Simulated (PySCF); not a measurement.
Gas-phase reaction: 2 CHF + 2 F = CH2FCF3

Computed with PySCF (xtb for GFN2) and rigid-rotor harmonic-oscillator thermochemistry at 1 bar. † marks an energy on the PBE0/def2-TZVP geometry and frequencies; other levels use their own. CCSD(T) freezes the core. 6-31G* has spherical d functions here. Open shells (unrestricted): F (multiplicity 2, electronic degeneracy 6); the rest are closed-shell singlets. GFN2 has no spin-polarisation term. Spin-orbit splitting is ignored; it lowers the true energy and changes the entropy of F. B3LYP is the form with VWN-RPA correlation. CHF: computed as isolated molecules; such fragments, hydroxides, amides, oligomers or adducts are transient or little studied in the gas. CCSD(T) isn't extrapolated to the basis-set limit; its ΔH°(298 K) is -1325.6 kJ in def2-SVP and -1333.0 kJ in def2-TZVPP. The harmonic model lacks anharmonicity and excited electronic states, which grow with temperature; levels with a mode under 35 cm⁻¹ are left out. Internal rotation in CH2FCF3 is treated as a harmonic vibration of one conformer, which makes the entropy rough.

ΔH° and ΔS° at 298 K: B3LYP/6-31G* -1383 kJ, -451 J/K; BLYP/def2-TZVP† -1321 kJ, -451 J/K; CCSD(T)/def2-SVP† -1326 kJ, -451 J/K; CCSD(T)/def2-TZVPP† -1333 kJ, -451 J/K; GFN2-xTB -1381 kJ, -442 J/K; HF/def2-TZVP† -1039 kJ, -451 J/K.

Task: With the heat capacities included, give log10 K (1 bar) at 1000, 1200, 1400, 1600, 1800 K from B3LYP/6-31G*, BLYP/def2-TZVP†, CCSD(T)/def2-SVP†, CCSD(T)/def2-TZVPP†, GFN2-xTB, HF/def2-TZVP†.

Result: 
| T (K) | B3LYP/6-31G* | BLYP/def2-TZVP† | CCSD(T)/def2-SVP† | CCSD(T)/def2-TZVPP† | GFN2-xTB | HF/def2-TZVP† |
|---|---|---|---|---|---|---|
| 1000 | 48.5 | 45.2 | 45.4 | 45.8 | 48.9 | 30.4 |
| 1200 | 36.4 | 33.7 | 33.9 | 34.2 | 36.9 | 21.4 |
| 1400 | 27.9 | 25.5 | 25.7 | 26.0 | 28.4 | 15.0 |
| 1600 | 21.5 | 19.4 | 19.6 | 19.8 | 22.0 | 10.2 |
| 1800 | 16.5 | 14.7 | 14.8 | 15.0 | 17.1 | 6.5 |
